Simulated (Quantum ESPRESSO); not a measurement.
Output of a Quantum ESPRESSO run (abridged):

```
     G-vector sticks info
     --------------------
     sticks:   dense  smooth     PW     G-vecs:    dense   smooth      PW
     Sum        2527    1273    367                84283    29795    4645

     bravais-lattice index     =            0
     lattice parameter (alat)  =      10.7201  a.u.
     unit-cell volume          =     871.1183 (a.u.)^3
     number of atoms/cell      =            6
     number of atomic types    =            3
     number of electrons       =        34.00
     number of Kohn-Sham states=           21
     kinetic-energy cutoff     =      40.0000  Ry
     charge density cutoff     =     320.0000  Ry
     scf convergence threshold =      1.0E-10
     mixing beta               =       0.5000
     number of iterations used =            8  plain     mixing
     Exchange-correlation= SLA  PZ   NOGX NOGC
                           (   1   1   0   0   0   0   0)

     crystal axes: (cart. coord. in units of alat)
               a(1) = (   0.000000   0.707107   0.707107 )
               a(2) = (   0.707107   0.000000   0.707107 )
               a(3) = (   0.707107   0.707107   0.000000 )

     reciprocal axes: (cart. coord. in units 2 pi/alat)
               b(1) = ( -0.707107  0.707107  0.707107 )
               b(2) = (  0.707107 -0.707107  0.707107 )
               b(3) = (  0.707107  0.707107 -0.707107 )

     ./la_lda_v1.uspp.F.UPF
     Pseudo is Ultrasoft + core correction, Zval = 11.0
     Using radial grid of  995 points,  8 beta functions with:
     Q(r) pseudized with  8 coefficients,  rinner =    1.700   1.700   1.700
                                                       1.700   1.700   1.700
                                                       1.700

     ./y_lda_v1.4.uspp.F.UPF
     Pseudo is Ultrasoft + core correction, Zval = 11.0
     Using radial grid of  885 points,  6 beta functions with:
     Q(r) pseudized with  8 coefficients,  rinner =    1.200   1.200   1.200
                                                       1.200   1.200

     ./al_lda_v1.uspp.F.UPF
     Pseudo is Ultrasoft + core correction, Zval =  3.0
     Using radial grid of  893 points,  3 beta functions with:
     Q(r) pseudized with  8 coefficients,  rinner =    0.900   0.900   0.900
                                                       0.900   0.900

     atomic species   valence    mass     pseudopotential
     La               11.00   138.90550     La( 1.00)
     Y                11.00    88.90580     Y ( 1.00)
     Al                3.00    26.98150     Al( 1.00)

     No symmetry found

   Cartesian axes

     site n.     atom                  positions (alat units)
         1        La     tau(   1) = (   0.3626333   0.3563153   0.3596564  )
         2        Y      tau(   2) = (   0.0009864   0.0019997   0.0034288  )
         3        Al     tau(   3) = (   0.5231869   0.8847921   0.5348775  )
         4        Al     tau(   4) = (   0.8919388   0.8821659   0.8861724  )
         5        Al     tau(   5) = (   0.8755948   0.5241910   0.5183446  )
         6        Al     tau(   6) = (   0.5276410   0.5325165   0.8795015  )

     number of k points=    36  Marzari-Vanderbilt smearing, width (Ry)=  0.0073
                       cart. coord. in units 2pi/alat
        k(    1) = (   0.0000000   0.0000000   0.0000000), wk =   0.0312500
        k(    2) = (   0.1767767   0.1767767  -0.1767767), wk =   0.0625000
        k(    3) = (  -0.3535534  -0.3535534   0.3535534), wk =   0.0312500
   [... 33 lines left out ...]

     Dense  grid:    84283 G-vectors     FFT dimensions: (  64,  64,  64)

     Smooth grid:    29795 G-vectors     FFT dimensions: (  45,  45,  45)

     Initial potential from superposition of free atoms

     starting charge      33.9588, renormalised to      34.0000

     negative rho (up, down):  8.315E-02 0.000E+00

     Self-consistent Calculation

     iteration #  1     ecut=    40.00 Ry     beta= 0.50
     Davidson diagonalization with overlap
     ethr =  1.00E-02,  avg # of iterations =  2.0

     Threshold (ethr) on eigenvalues was too large:
     Diagonalizing with lowered threshold

     Davidson diagonalization with overlap
     ethr =  3.16E-04,  avg # of iterations =  2.7

     negative rho (up, down):  6.600E-02 0.000E+00

     total energy              =    -221.79732636 Ry
     estimated scf accuracy    <       0.10412110 Ry

     iteration #  2     ecut=    40.00 Ry     beta= 0.50
     Davidson diagonalization with overlap
     ethr =  3.06E-04,  avg # of iterations =  7.9

     negative rho (up, down):  6.610E-02 0.000E+00

     total energy              =    -221.82438931 Ry
     estimated scf accuracy    <       0.03861689 Ry

     iteration #  3     ecut=    40.00 Ry     beta= 0.50
     Davidson diagonalization with overlap
     ethr =  1.14E-04,  avg # of iterations =  4.8

     negative rho (up, down):  6.444E-02 0.000E+00

     total energy              =    -221.82624821 Ry
     estimated scf accuracy    <       0.00465310 Ry

   [... 9 blocks of this kind left out ...]

     iteration # 13     ecut=    40.00 Ry     beta= 0.50
     Davidson diagonalization with overlap
     ethr =  6.09E-12,  avg # of iterations =  2.4

     negative rho (up, down):  6.155E-02 0.000E+00

     total energy              =    -221.82876735 Ry
     estimated scf accuracy    <          5.5E-10 Ry

     iteration # 14     ecut=    40.00 Ry     beta= 0.50
     Davidson diagonalization with overlap
     ethr =  1.62E-12,  avg # of iterations =  4.5

     negative rho (up, down):  6.155E-02 0.000E+00

     End of self-consistent calculation

          k = 0.0000 0.0000 0.0000 (  3719 PWs)   bands (ev):

   -33.0919 -23.0359 -13.1824 -13.1749 -13.1695  -6.8011  -6.7962  -6.7922
     0.5834   5.7796   6.4534   6.4764   6.5448   7.1404   7.1751   7.1974
     7.2497   7.2921  10.1740  11.4945  11.4984

          k = 0.1768 0.1768-0.1768 (  3717 PWs)   bands (ev):

   -33.0918 -23.0362 -13.1832 -13.1762 -13.1707  -6.8237  -6.7993  -6.7920
     1.0521   4.2311   5.8086   5.8489   6.3670   7.4003   7.4147   8.4104
     8.4550   8.7755  10.6693  11.2451  11.2965

   [... 34 blocks of this kind left out ...]

     the Fermi energy is     9.3349 ev

!    total energy              =    -221.82876735 Ry
     estimated scf accuracy    <          7.2E-11 Ry
     smearing contrib. (-TS)   =       0.00003830 Ry
     internal energy E=F+TS    =    -221.82880565 Ry

     The total energy is F=E-TS. E is the sum of the following terms:
     one-electron contribution =     -24.76475534 Ry
     hartree contribution      =      26.07432445 Ry
     xc contribution           =     -93.13165628 Ry
     ewald contribution        =    -130.00671847 Ry

     convergence has been achieved in  14 iterations

     negative rho (up, down):  6.155E-02 0.000E+00

     Forces acting on atoms (cartesian axes, Ry/au):

     atom    1 type  1   force =    -0.01361105   -0.00478749   -0.00800982
     atom    2 type  2   force =    -0.00105223   -0.00163771   -0.00282201
     atom    3 type  3   force =     0.00974409    0.00084986   -0.00106381
     atom    4 type  3   force =    -0.00802507   -0.00421024   -0.00702422
     atom    5 type  3   force =     0.00708147    0.01018122    0.01354609
     atom    6 type  3   force =     0.00586279   -0.00039564    0.00537377

     Total force =     0.030217     Total SCF correction =     0.000004

     negative rho (up, down):  6.155E-02 0.000E+00
          total   stress  (Ry/bohr**3)                   (kbar)     P=      -38.32
  -0.00026179   0.00001728   0.00001507          -38.51        2.54        2.22
   0.00001728  -0.00026121   0.00003010            2.54      -38.43        4.43
   0.00001507   0.00003010  -0.00025839            2.22        4.43      -38.01

   JOB DONE.
```

Q: Write an input that gives this output.

A: Other spellings and defaults could give the same log, and not every line can be read from it. The input that was run (DFT, LDA (PZ), plane waves, GBRV 1.5 ultrasoft (LDA) pseudopotentials):

```fortran
&control
 calculation = 'scf'
 outdir = './work'
 pseudo_dir = './'
 tprnfor = .true.
 tstress = .true.
/
&system
 ibrav = 0
 nat = 6
 ntyp = 3
 ecutwfc = 40
 ecutrho = 320
 occupations = 'smearing'
 smearing = 'marzari-vanderbilt'
 degauss = 0.0073499
/
&electrons
 conv_thr = 1.0d-10
 mixing_beta = 0.5
/
ATOMIC_SPECIES
La   138.9055  la_lda_v1.uspp.F.UPF
Y     88.9058  y_lda_v1.4.uspp.F.UPF
Al    26.9815  al_lda_v1.uspp.F.UPF
CELL_PARAMETERS angstrom
   0.0000000000     4.0112850000     4.0112850000
   4.0112850000     0.0000000000     4.0112850000
   4.0112850000     4.0112850000     0.0000000000
ATOMIC_POSITIONS angstrom
La    2.0571514107    2.0213105792    2.0402639008
Y     0.0055957426    0.0113439140    0.0194507210
Al    2.9679417489    5.0192607512    3.0342603238
Al    5.0598028087    5.0043628387    5.0270907795
Al    4.9670859672    2.9736377736    2.9404724692
Al    2.9932088331    3.0208666432    4.9892483169
K_POINTS automatic
4 4 4  0 0 0
```

The starting cell comes from a database of computed structures (which also holds hypothetical and non-ambient phases and stackings), without a prior relaxation at this level. Its atoms were displaced at random from the sites of space group no. 216. With a pressure of about -4 GPa the cell is away from its equilibrium volume at this level.
